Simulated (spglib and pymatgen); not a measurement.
Lu(FeGe)₆: one structure

Lu(FeGe)₆: hexagonal, a = 5.0859 Å, b = 5.0859 Å, c = 8.1740 Å, α = 90.00°, β = 90.00°, γ = 120.00°.

Task: Compute d for (013) and (3 2 -2) and their interplanar angle.

Result: d(013) = 2.317 Å, d(3 2 -2) = 0.981 Å, angle between normals 78.1°; both lie in the zone [-8 9 -3].

Task: Compute d for (023) and (123) and their interplanar angle.

Result: d(023) = 1.713 Å, d(123) = 1.421 Å, angle between normals 17.3°; both lie in the zone [0 3 -2].

Task: Give the spacings of the planes (132) and (113) and the angle between them.

Result: d(132) = 1.170 Å, d(113) = 1.859 Å, angle between normals 29.7°; both lie in the zone [7 -1 -2].

The structure is the DFT-relaxed one (GGA, GGA+U or r2SCAN) of Materials Project entry mp-18450. Analysis: spglib and pymatgen, 0.01 Å.
